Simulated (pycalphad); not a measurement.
All values are pycalphad results on the COST 507 light-alloy database (1999) (1 atm), not direct measurements. These are 1990s assessments: newer ones move some temperatures and phases.

### Question
How does the equilibrium phase assembly of Mg-34.09Zn-3.087Cu (wt.%) change on cooling from 1050 K to 350 K?

### Answer
| T (K) | phases above | phases below |
|---|---|---|
| 760.0 | liquid | hcp + liquid |
| 677.2 | hcp + liquid | hcp + LAVES_C36 + liquid |
| 641.1 | hcp + LAVES_C36 + liquid | hcp + liquid + MGZN |
| 636.2 | hcp + liquid + MGZN | hcp + MGZN |
Changes were sought between steps of 25 K, so a narrower field can be missed.

Database names, with the compositions (at.%) that they take in these runs: LAVES_C36: Zn 50-53 Mg 34 Cu 13-17; MGZN: Mg 48 Zn 47 Cu 4.
